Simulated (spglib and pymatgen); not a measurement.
Cs3Cr2Cl9 in P6₃/mmc

Space group P6₃/mmc (No. 194); a = b = 7.2860 Å, c = 18.1765 Å, α = β = 90.00°, γ = 120.00°

```tsv
atom	site	symmetry	x	y	z
Cs	2b	-6m2	0.0000	0.0000	0.2500
Cs	4f	3m.	0.3333	0.6667	0.0734
Cr	4f	3m.	0.6667	0.3333	0.1625
Cl	6h	mm2	0.5197	0.0394	0.2500
Cl	12k	.m.	0.3609	0.1804	0.0948
```

How many optical modes are there at Γ, of which symmetry, and which show in IR and Raman spectra?

Point group 6/mmm, 28 atoms in the primitive cell, 84 modes. Γ = 5A1g + 2A2g + 6B1g + B2g + 6E1g + 8E2g + A1u + 6A2u + 2B1u + 5B2u + 8E1u + 6E2u. Acoustic: A2u + E1u. IR active: 5A2u + 7E1u. Raman active: 5A1g + 6E1g + 8E2g. Silent: 2A2g + 6B1g + B2g + A1u + 2B1u + 5B2u + 6E2u. (Labels as in phonopy's character tables, standard setting.)

Coordinates from mp-1193179 of the Materials Project (computed, not measured). (spglib and pymatgen; tolerance 0.01 Å.)
